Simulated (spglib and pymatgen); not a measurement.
Space group Ibam (No. 72); a = 10.2220 Å, b = 11.9532 Å, c = 6.1103 Å, α = 90.00°, β = 90.00°, γ = 90.00°

```csv
atom,site,symmetry,x,y,z
Pr,8j,..m,0.2711,0.1320,0.0000
Ge,4b,222,0.0000,0.5000,0.2500
Ge,8g,.2.,0.0000,0.2259,0.2500
Ge,8j,..m,0.3417,0.3992,0.0000
Ir,4a,222,0.0000,0.0000,0.2500
Ir,8j,..m,0.1100,0.3592,0.0000
```

### Question
Do the factor-group analysis of the Γ-point phonons.

### Answer
Point group mmm, 20 atoms in the primitive cell, 60 modes. Γ = 7Ag + 10B1g + 6B2g + 7B3g + 4Au + 7B1u + 9B2u + 10B3u. Acoustic: B1u + B2u + B3u. IR active: 6B1u + 8B2u + 9B3u. Raman active: 7Ag + 10B1g + 6B2g + 7B3g. Silent: 4Au. (Labels as in phonopy's character tables, standard setting.)

Coordinates from mp-1188518 of the Materials Project (computed, not measured). (spglib and pymatgen; tolerance 0.01 Å.)
